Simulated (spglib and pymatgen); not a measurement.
Space group P4/mbm (No. 127); a = 14.165 Å, b = 14.165 Å, c = 4.648 Å, α = 90.00°, β = 90.00°, γ = 90.00°

| atom | site | symmetry | x | y | z |
|---|---|---|---|---|---|
| Pr | 2a | 4/m.. | 0.0000 | 0.0000 | 0.0000 |
| Pr | 4h | m.2m | 0.1778 | 0.3222 | 0.5000 |
| Pr | 4h | m.2m | 0.3905 | 0.1095 | 0.5000 |
| Sn | 4g | m.2m | 0.0704 | 0.4296 | 0.0000 |
| Sn | 8i | m.. | 0.1987 | 0.1538 | 0.0000 |
| Sn | 8j | m.. | 0.0021 | 0.1644 | 0.5000 |
| Rh | 8i | m.. | 0.0277 | 0.2450 | 0.0000 |

Question: List all atoms of the conventional cell.

Answer: 38 atoms, in fractional coordinates:

```json
[
 {"atom": "Pr", "x": "0.0000", "y": "0.0000", "z": "0.0000"},
 {"atom": "Pr", "x": "0.5000", "y": "0.5000", "z": "0.0000"},
 {"atom": "Pr", "x": "0.1778", "y": "0.3222", "z": "0.5000"},
 {"atom": "Pr", "x": "0.3222", "y": "0.8222", "z": "0.5000"},
 {"atom": "Pr", "x": "0.6778", "y": "0.1778", "z": "0.5000"},
 {"atom": "Pr", "x": "0.8222", "y": "0.6778", "z": "0.5000"},
 {"atom": "Pr", "x": "0.1095", "y": "0.6095", "z": "0.5000"},
 {"atom": "Pr", "x": "0.3905", "y": "0.1095", "z": "0.5000"},
 {"atom": "Pr", "x": "0.6095", "y": "0.8905", "z": "0.5000"},
 {"atom": "Pr", "x": "0.8905", "y": "0.3905", "z": "0.5000"},
 {"atom": "Sn", "x": "0.0704", "y": "0.4296", "z": "0.0000"},
 {"atom": "Sn", "x": "0.4296", "y": "0.9296", "z": "0.0000"},
 {"atom": "Sn", "x": "0.5704", "y": "0.0704", "z": "0.0000"},
 {"atom": "Sn", "x": "0.9296", "y": "0.5704", "z": "0.0000"},
 {"atom": "Sn", "x": "0.1538", "y": "0.8013", "z": "0.0000"},
 {"atom": "Sn", "x": "0.1987", "y": "0.1538", "z": "0.0000"},
 {"atom": "Sn", "x": "0.3013", "y": "0.6538", "z": "0.0000"},
 {"atom": "Sn", "x": "0.3462", "y": "0.3013", "z": "0.0000"},
 {"atom": "Sn", "x": "0.6538", "y": "0.6987", "z": "0.0000"},
 {"atom": "Sn", "x": "0.6987", "y": "0.3462", "z": "0.0000"},
 {"atom": "Sn", "x": "0.8013", "y": "0.8462", "z": "0.0000"},
 {"atom": "Sn", "x": "0.8462", "y": "0.1987", "z": "0.0000"},
 {"atom": "Sn", "x": "0.0021", "y": "0.1644", "z": "0.5000"},
 {"atom": "Sn", "x": "0.1644", "y": "0.9979", "z": "0.5000"},
 {"atom": "Sn", "x": "0.3356", "y": "0.4979", "z": "0.5000"},
 {"atom": "Sn", "x": "0.4979", "y": "0.6644", "z": "0.5000"},
 {"atom": "Sn", "x": "0.5021", "y": "0.3356", "z": "0.5000"},
 {"atom": "Sn", "x": "0.6644", "y": "0.5021", "z": "0.5000"},
 {"atom": "Sn", "x": "0.8356", "y": "0.0021", "z": "0.5000"},
 {"atom": "Sn", "x": "0.9979", "y": "0.8356", "z": "0.5000"},
 {"atom": "Rh", "x": "0.0277", "y": "0.2450", "z": "0.0000"},
 {"atom": "Rh", "x": "0.2450", "y": "0.9723", "z": "0.0000"},
 {"atom": "Rh", "x": "0.2550", "y": "0.4723", "z": "0.0000"},
 {"atom": "Rh", "x": "0.4723", "y": "0.7450", "z": "0.0000"},
 {"atom": "Rh", "x": "0.5277", "y": "0.2550", "z": "0.0000"},
 {"atom": "Rh", "x": "0.7450", "y": "0.5277", "z": "0.0000"},
 {"atom": "Rh", "x": "0.7550", "y": "0.0277", "z": "0.0000"},
 {"atom": "Rh", "x": "0.9723", "y": "0.7550", "z": "0.0000"}
]
```

The structure is the DFT-relaxed one (GGA, GGA+U or r2SCAN) of Materials Project entry mp-1200738. By spglib and pymatgen, symprec 0.01 Å.
